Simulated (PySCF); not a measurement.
Gas-phase reaction: 4 GeHCl + 2 HCl → 2 GeCl₃ + Ge₂H₆

Computed with PySCF and rigid-rotor harmonic-oscillator thermochemistry at 1 bar. † marks an energy on the PBE0/def2-TZVP geometry and frequencies. MP2 freezes the core. Open shells (unrestricted): GeCl₃ (multiplicity 2); the rest are closed-shell singlets. Ge: all electrons, no relativistic terms. GeHCl, GeCl₃: computed as isolated molecules; such fragments, hydroxides, amides, oligomers or adducts are transient or little studied in the gas. MP2 isn't extrapolated to the basis-set limit; its ΔH°(298 K) is -431.6 kJ in def2-SVP and -437.3 kJ in def2-TZVPP. The harmonic model lacks anharmonicity and excited electronic states, which grow with temperature; levels with a mode under 35 cm⁻¹ are left out. Internal rotation in Ge₂H₆ is treated as a harmonic vibration of one conformer, which makes the entropy rough.

ΔH° and ΔS° at 298 K: M06-2X/def2-TZVP† -400 kJ, -459 J/K; MP2/def2-SVP† -432 kJ, -459 J/K; MP2/def2-TZVPP† -437 kJ, -459 J/K.

With the heat capacities included, give log10 K (1 bar) at 1200, 1400, 1800, 2000, 2500 K from M06-2X/def2-TZVP†, MP2/def2-SVP†, MP2/def2-TZVPP†.


```csv
T (K),M06-2X/def2-TZVP†,MP2/def2-SVP†,MP2/def2-TZVPP†
1200,-5.8,-4.4,-4.2
1400,-8.1,-6.9,-6.7
1800,-11.1,-10.1,-10.0
2000,-12.1,-11.2,-11.1
2500,-13.8,-13.1,-13.0
```
